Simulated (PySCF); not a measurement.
Si(H)(F)(vinyl)(NH2) (C2H6FNSi), SMILES C=C[SiH](N)F.

Coordinates come from a ωB97X-D3(BJ)/def2-SVP optimisation. The structure was generated by enumeration, and PubChem lists no compound with its InChIKey, so it may never have been made. Other conformers were not sampled.

Two levels are set side by side: PBE/def2-TZVP (PySCF) and HF/def2-TZVP (PySCF). Same geometry, gas phase. Differences are taken from unrounded values.

```tsv
quantity	HF	PBE	PBE minus HF
orbital gap (eV)	13.42	4.83	-8.59
highest occupied level (eV)	-10.49	-6.47	4.02
lowest empty level (eV)	2.93	-1.64	-4.57
dipole moment (D)	1.76	1.77	0.01
mean polarisability (bohr³)	51.9	57.0	5.1
```

Without exact exchange PBE keeps part of each electron's self-repulsion, which lifts occupied levels and narrows the gap. PBE's more diffuse valence density responds more strongly to a field. Differences between two approximate levels are no errors against the true value.

Rough cost on one machine, each run with all the roots and properties that it gave: HF against PBE about 1/4.
